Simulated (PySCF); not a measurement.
Gas-phase reaction: AlO + Cl → AlOCl

Computed with PySCF (xtb for GFN2) and rigid-rotor harmonic-oscillator thermochemistry at 1 bar. The comparison is the NASA 1993 polynomial table, which mixes measured and estimated data. After a fit of one offset per element over all species, the range-separated, M06-2X, PBE0/def2-QZVP and CCSD(T)/def2-TZVPP enthalpies, where run, lie to one side of the table for AlOCl (+112 kJ/mol): a fault of the table's entry, another state or a shared error of the levels is possible; this was not checked at source. S°(298 K) at PBE0/def2-TZVP differs from the NASA 1993 table for AlOCl (+8 J/mol/K); whether the harmonic model or the table's entry is off was not settled. † marks an energy on the PBE0/def2-TZVP geometry and frequencies; other levels use their own. 6-31G* has spherical d functions here. Open shells (unrestricted): AlO (multiplicity 2), Cl (multiplicity 2, electronic degeneracy 6); the rest are closed-shell singlets. GFN2 has no spin-polarisation term. Spin-orbit splitting is ignored; it lowers the true energy and changes the entropy of Cl. B3LYP is the form with VWN-RPA correlation. For this reaction the table lies outside the span of B3LYP, M06-2X, PBE0, r2SCAN, ωB97M-V, ωB97X-V in their largest bases here; which side is off was not settled. The harmonic model lacks anharmonicity and excited electronic states, which grow with temperature; levels with a mode under 35 cm⁻¹ are left out. The table's entry may be an old estimate for AlO, AlOCl (not checked at source).

ΔH° and ΔS° at 298 K: table -536 kJ, -135 J/K; B3LYP/6-31G* -386 kJ, -128 J/K; B3LYP/def2-TZVP† -402 kJ, -129 J/K; GFN2-xTB -504 kJ, -133 J/K; PBE/def2-TZVP† -417 kJ, -129 J/K; PBE0/def2-QZVP† -416 kJ, -129 J/K.

### Question
With the heat capacities included, give log10 K at 800, 1400, 1800, 2000, 2500 K for each.

### Answer
| T (K) | table | B3LYP/6-31G* | B3LYP/def2-TZVP† | GFN2-xTB | PBE/def2-TZVP† | PBE0/def2-QZVP† |
|---|---|---|---|---|---|---|
| 800 | 28.0 | 18.6 | 19.5 | 26.0 | 20.5 | 20.4 |
| 1400 | 13.0 | 7.8 | 8.3 | 11.9 | 8.9 | 8.8 |
| 1800 | 8.5 | 4.6 | 5.0 | 7.8 | 5.5 | 5.4 |
| 2000 | 7.0 | 3.5 | 3.8 | 6.3 | 4.3 | 4.2 |
| 2500 | 4.2 | 1.5 | 1.8 | 3.7 | 2.1 | 2.1 |
Ten kJ in ΔG° is worth 0.65 decades in K at 800 K and 0.21 at 2500 K. Holding ΔH° and ΔS° at their 298 K values would give 4.2 (table), 1.4 (B3LYP/6-31G*), 1.6 (B3LYP/def2-TZVP†) at 2500 K.
